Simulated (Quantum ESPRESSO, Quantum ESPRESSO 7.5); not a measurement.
# TlSrBr3 (cubic perovskite type): gap and tunnelling decay against the lattice constant

Aim: the equilibrium lattice constant of TlSrBr3 (cubic perovskite type), and how gap and tunnelling decay along [001] change around it.

Method: plane-wave DFT, PBE, GBRV ultrasoft pseudopotentials, in Quantum ESPRESSO 7.5.

The structure was built from a prototype and need not be the compound's stable phase.

## (1) The structure

The structure is cubic, space group Pm-3m (No. 221). The conventional cell has a = 5.631 Å, b = 5.631 Å, c = 5.631 Å, α = 90.00°, β = 90.00°, γ = 90.00°. Nearest to Tl lie 12 Br at 3.98 Å. Nearest to Br lie 2 Sr at 2.82 Å. Nearest to Sr lie 6 Br at 2.82 Å. Farther neighbours and most contacts between anions are not listed.

## (2) Self-consistent run, a = 5.631 Å

pwcond needs a cell whose third axis lies along the current and stands perpendicular to the other two.

a0.scf.in

```
&control
  prefix = 'a0.scf'
  outdir = './out'
  pseudo_dir = './pseudo'
  calculation = 'scf'
  tprnfor = .true.
/
&system
  ibrav = 0
  nat = 5
  ntyp = 3
  ecutwfc = 40
  ecutrho = 200
  occupations = 'fixed'
  nbnd = 26
/
&electrons
  conv_thr = 1e-09
  mixing_beta = 0.6
  electron_maxstep = 120
/
ATOMIC_SPECIES
  Tl  204.3800  tl_pbe_v1.2.uspp.F.UPF
  Br  79.9040  br_pbe_v1.4.uspp.F.UPF
  Sr  87.6200  sr_pbe_v1.uspp.F.UPF
CELL_PARAMETERS angstrom
  5.63100000000000 0.00000000000000 0.00000000000000
  0.00000000000000 5.63100000000000 0.00000000000000
  0.00000000000000 0.00000000000000 5.63100000000000
ATOMIC_POSITIONS crystal
  Tl  0.000000000000 0.000000000000 0.000000000000
  Br  0.500000000000 0.500000000000 0.000000000000
  Sr  0.500000000000 0.500000000000 0.500000000000
  Br  0.500000000000 0.000000000000 0.500000000000
  Br  0.000000000000 0.500000000000 0.500000000000
K_POINTS automatic
  4 4 4 0 0 0
```

Launch:

```console
OMP_NUM_THREADS=1 mpirun -n 4 pw.x -nk 4 -in a0.scf.in > a0.scf.out
```

What it wrote:

```text
Program PWSCF v.7.5 starts
[citation notice left out]

     Parallel version (MPI & OpenMP), running on       4 processor cores
     Number of MPI processes:                 4
     Threads/MPI process:                     1

     MPI processes distributed on     1 nodes
[...]
Current dimensions of program PWSCF are:
     Max number of different atomic species (ntypx) = 10
     Max number of k-points (npk) =  40000
     Max angular momentum in pseudopotentials (lmaxx) =  4
     Message from routine setup:
     using ibrav=0 with symmetry is DISCOURAGED, use correct ibrav instead

     K-points division:     npool     =       4
     Subspace diagonalization in iterative solution of the eigenvalue problem:
     a serial algorithm will be used

     G-vector sticks info
     --------------------
     sticks:   dense  smooth     PW     G-vecs:    dense   smooth      PW
     Sum        1789    1449    421                57555    41155    6619

     Using Slab Decomposition

     bravais-lattice index     =            0
     lattice parameter (alat)  =      10.6410  a.u.
     unit-cell volume          =    1204.9060 (a.u.)^3
     number of atoms/cell      =            5
     number of atomic types    =            3
     number of electrons       =        44.00
     number of Kohn-Sham states=           26
     kinetic-energy cutoff     =      40.0000  Ry
     charge density cutoff     =     200.0000  Ry
     scf convergence threshold =      1.0E-09
     mixing beta               =       0.6000
     number of iterations used =            8  plain     mixing
     Exchange-correlation= SLA  PW   PBE  PBE
                           (   1   4   3   4   0   0   0)

     celldm(1)=  10.641048  celldm(2)=   0.000000  celldm(3)=   0.000000
     celldm(4)=   0.000000  celldm(5)=   0.000000  celldm(6)=   0.000000

     crystal axes: (cart. coord. in units of alat)
               a(1) = (   1.000000   0.000000   0.000000 )
               a(2) = (   0.000000   1.000000   0.000000 )
               a(3) = (   0.000000   0.000000   1.000000 )

     reciprocal axes: (cart. coord. in units 2 pi/alat)
               b(1) = (  1.000000  0.000000  0.000000 )
               b(2) = (  0.000000  1.000000  0.000000 )
               b(3) = (  0.000000  0.000000  1.000000 )

     PseudoPot. # 1 for Tl read from file:
     ./pseudo/tl_pbe_v1.2.uspp.F.UPF
     Pseudo is Ultrasoft + core correction, Zval = 13.0
     Generated by new atomic code, or converted to UPF format
     Using radial grid of  899 points,  6 beta functions with:
                l(1) =   0
                l(2) =   0
                l(3) =   1
                l(4) =   1
                l(5) =   2
                l(6) =   2
     Q(r) pseudized with  6 coefficients,  rinner =    1.100   1.100   1.100
                                                       1.100   1.100

     PseudoPot. # 2 for Br read from file:
     ./pseudo/br_pbe_v1.4.uspp.F.UPF
     Pseudo is Ultrasoft + core correction, Zval =  7.0
     Generated by new atomic code, or converted to UPF format
     Using radial grid of  879 points,  6 beta functions with:
                l(1) =   0
                l(2) =   0
                l(3) =   1
                l(4) =   1
                l(5) =   2
                l(6) =   2
     Q(r) pseudized with  8 coefficients,  rinner =    1.100   1.100   1.100
                                                       1.100   1.100

     PseudoPot. # 3 for Sr read from file:
     ./pseudo/sr_pbe_v1.uspp.F.UPF
     Pseudo is Ultrasoft + core correction, Zval = 10.0
     Generated by new atomic code, or converted to UPF format
     Using radial grid of  883 points,  6 beta functions with:
                l(1) =   0
                l(2) =   0
                l(3) =   1
                l(4) =   1
                l(5) =   2
                l(6) =   2
     Q(r) pseudized with  6 coefficients,  rinner =    1.400   1.400   1.400
                                                       1.400   1.400

     atomic species   valence    mass     pseudopotential
     Tl               13.00   204.38000     Tl( 1.00)
     Br                7.00    79.90400     Br( 1.00)
     Sr               10.00    87.62000     Sr( 1.00)

     48 Sym. Ops., with inversion, found

   Cartesian axes

     site n.     atom                  positions (alat units)
         1        Tl     tau(   1) = (   0.0000000   0.0000000   0.0000000  )
         2        Br     tau(   2) = (   0.5000000   0.5000000   0.0000000  )
         3        Sr     tau(   3) = (   0.5000000   0.5000000   0.5000000  )
         4        Br     tau(   4) = (   0.5000000   0.0000000   0.5000000  )
         5        Br     tau(   5) = (   0.0000000   0.5000000   0.5000000  )

     number of k points=    10
                       cart. coord. in units 2pi/alat
        k(    1) = (   0.0000000   0.0000000   0.0000000), wk =   0.0312500
        k(    2) = (   0.0000000   0.0000000   0.2500000), wk =   0.1875000
        k(    3) = (   0.0000000   0.0000000  -0.5000000), wk =   0.0937500
        k(    4) = (   0.0000000   0.2500000   0.2500000), wk =   0.3750000
        k(    5) = (   0.0000000   0.2500000  -0.5000000), wk =   0.3750000
        k(    6) = (   0.0000000  -0.5000000  -0.5000000), wk =   0.0937500
        k(    7) = (   0.2500000   0.2500000   0.2500000), wk =   0.2500000
        k(    8) = (   0.2500000   0.2500000  -0.5000000), wk =   0.3750000
        k(    9) = (   0.2500000  -0.5000000  -0.5000000), wk =   0.1875000
        k(   10) = (  -0.5000000  -0.5000000  -0.5000000), wk =   0.0312500

     Dense  grid:    57555 G-vectors     FFT dimensions: (  48,  48,  48)

     Smooth grid:    41155 G-vectors     FFT dimensions: (  45,  45,  45)

     Estimated max dynamical RAM per process >      96.38 MB

     Estimated total dynamical RAM >     343.36 MB

     Check: negative core charge=   -0.000004

     Initial potential from superposition of free atoms

     starting charge      43.9614, renormalised to      44.0000

     negative rho (up, down):  1.163E-01 0.000E+00
     Starting wfcs are   34 randomized atomic wfcs

     total cpu time spent up to now is        1.8 secs

     per-process dynamical memory:    49.3 Mb

     Self-consistent Calculation

     iteration #  1     ecut=    40.00 Ry     beta= 0.60
     Davidson diagonalization with overlap
     ethr =  1.00E-02,  avg # of iterations =  2.3

     Threshold (ethr) on eigenvalues was too large:
     Diagonalizing with lowered threshold

     Davidson diagonalization with overlap
     ethr =  5.04E-04,  avg # of iterations =  3.3

     negative rho (up, down):  1.173E-01 0.000E+00

     total cpu time spent up to now is        3.3 secs

     total energy              =    -356.12754649 Ry
     estimated scf accuracy    <       0.21936555 Ry

     iteration #  2     ecut=    40.00 Ry     beta= 0.60
[...]
negative rho (up, down):  1.178E-01 0.000E+00

[...]
total energy              =    -356.18351600 Ry
     estimated scf accuracy    <       0.01723210 Ry

     iteration #  3     ecut=    40.00 Ry     beta= 0.60
[...]
negative rho (up, down):  1.181E-01 0.000E+00

[...]
total energy              =    -356.18620473 Ry
     estimated scf accuracy    <       0.00149748 Ry

     iteration #  4     ecut=    40.00 Ry     beta= 0.60
[...]
negative rho (up, down):  1.179E-01 0.000E+00

[...]
total energy              =    -356.18654890 Ry
     estimated scf accuracy    <       0.00019250 Ry

     iteration #  5     ecut=    40.00 Ry     beta= 0.60
[...]
negative rho (up, down):  1.177E-01 0.000E+00

[...]
total energy              =    -356.18657381 Ry
     estimated scf accuracy    <       0.00001934 Ry

     iteration #  6     ecut=    40.00 Ry     beta= 0.60
[...]
negative rho (up, down):  1.178E-01 0.000E+00

[...]
total energy              =    -356.18658194 Ry
     estimated scf accuracy    <       0.00001285 Ry

     iteration #  7     ecut=    40.00 Ry     beta= 0.60
[...]
negative rho (up, down):  1.177E-01 0.000E+00

[...]
total energy              =    -356.18658484 Ry
     estimated scf accuracy    <       0.00000004 Ry

     iteration #  8     ecut=    40.00 Ry     beta= 0.60
[...]
negative rho (up, down):  1.177E-01 0.000E+00

[...]
total energy              =    -356.18658496 Ry
     estimated scf accuracy    <       0.00000006 Ry

     iteration #  9     ecut=    40.00 Ry     beta= 0.60
[...]
negative rho (up, down):  1.177E-01 0.000E+00

[...]
total energy              =    -356.18658498 Ry
     estimated scf accuracy    <          1.2E-09 Ry

     iteration # 10     ecut=    40.00 Ry     beta= 0.60
[...]
negative rho (up, down):  1.177E-01 0.000E+00

[...]
End of self-consistent calculation

          k = 0.0000 0.0000 0.0000 (  5137 PWs)   bands (ev):

   -29.5245 -11.7783 -11.7783 -11.7783 -10.2451  -9.9553  -9.9553  -7.2128
    -7.2128  -7.2127  -7.2127  -7.2127  -1.0575   1.2822   1.2822   1.2822
     2.2239   2.2239   2.2239   2.5981   2.5981   2.5981   7.8337   7.8337
     7.8337   8.0935

          k = 0.0000 0.0000 0.2500 (  5161 PWs)   bands (ev):

   -29.5242 -11.9988 -11.7773 -11.7773 -10.1654  -9.9530  -9.6744  -7.2150
    -7.2140  -7.2140  -7.2128  -7.2113  -1.1648   1.2126   1.3887   1.3887
     2.0718   2.0718   2.1591   2.2044   2.5430   2.5430   6.7675   7.4988
     7.4988   8.1546

          k = 0.0000 0.0000-0.5000 (  5110 PWs)   bands (ev):

   -29.5239 -12.1682 -11.7762 -11.7762 -10.1440  -9.9507  -9.3775  -7.2169
    -7.2147  -7.2147  -7.2123  -7.2094  -1.2583   0.8397   1.6412   1.6412
     1.7436   1.7436   2.0970   2.2281   2.5323   2.5323   6.0812   7.2750
     7.2750   8.2208

          k = 0.0000 0.2500 0.2500 (  5169 PWs)   bands (ev):

   -29.5239 -12.0010 -11.9937 -11.7762 -10.0756  -9.7119  -9.6437  -7.2153
    -7.2140  -7.2138  -7.2122  -7.2117  -1.2243   1.1229   1.3367   1.4848
     1.6747   2.0236   2.0684   2.2189   2.4056   2.4576   6.6223   7.2233
     7.3167   8.8557

          k = 0.0000 0.2500-0.5000 (  5142 PWs)   bands (ev):

   -29.5236 -12.1665 -11.9959 -11.7752 -10.0599  -9.6767  -9.3748  -7.2155
    -7.2149  -7.2137  -7.2117  -7.2103  -1.2811   0.7519   1.3927   1.4950
     1.7087   1.7942   2.0116   2.0407   2.3355   2.5634   6.5363   6.9914
     7.1234   8.8626

          k = 0.0000-0.5000-0.5000 (  5216 PWs)   bands (ev):

   -29.5233 -12.1649 -12.1649 -11.7741 -10.0478  -9.3721  -9.3721  -7.2153
    -7.2153  -7.2151  -7.2106  -7.2089  -1.3066   0.5188   1.2142   1.5010
     1.7344   1.7344   1.8473   1.8473   2.0795   2.8355   6.7339   7.0141
     7.0141   9.7799

[...]
highest occupied, lowest unoccupied level (ev):     2.8366    6.0812

!    total energy              =    -356.18658498 Ry
     estimated scf accuracy    <          2.1E-11 Ry

     The total energy is the sum of the following terms:
     one-electron contribution =     -74.10129844 Ry
     hartree contribution      =      57.20107927 Ry
     xc contribution           =    -159.00066527 Ry
     ewald contribution        =    -180.28570053 Ry

     convergence has been achieved in  10 iterations

     negative rho (up, down):  1.177E-01 0.000E+00

     Forces acting on atoms (cartesian axes, Ry/au):

     atom    1 type  1   force =     0.00000000    0.00000000    0.00000000
     atom    2 type  2   force =     0.00000000    0.00000000    0.00000000
     atom    3 type  3   force =     0.00000000    0.00000000    0.00000000
     atom    4 type  2   force =     0.00000000    0.00000000    0.00000000
     atom    5 type  2   force =     0.00000000    0.00000000    0.00000000

     Total force =     0.000000     Total SCF correction =     0.000000

[...]
=------------------------------------------------------------------------------=
   JOB DONE.
=------------------------------------------------------------------------------=
```

It took 14 s on 4 MPI ranks of Intel Xeon Platinum 8375C at 2.90GHz (Ice Lake), shared host; peak memory 0.42 GiB; 53 s of CPU time.

This step gave:

```
free energy                          : -4846.1654 eV
valence top, on the run's zero       : 2.837 eV
conduction bottom, on the run's zero : 6.081 eV
gap by band count                    : 3.245 eV
```

(Part 1 of 4 ends here.)

[Logs are printed without paths, hosts, clocks, repeated set-up lines and the standing remarks that a program may print on its own settings, such as how far it seeks lower states.]

[Hosts, paths, dates, database ids (printed as entryN), source tags and the programs' standing remarks are cut or masked in the printed files.]

[Maps of the electrostatic potential energy from the unnamed code leave out the sawtooth potential of an applied field or a dipole correction, so their vacuum need not be flat; planar profiles and work functions include it.]
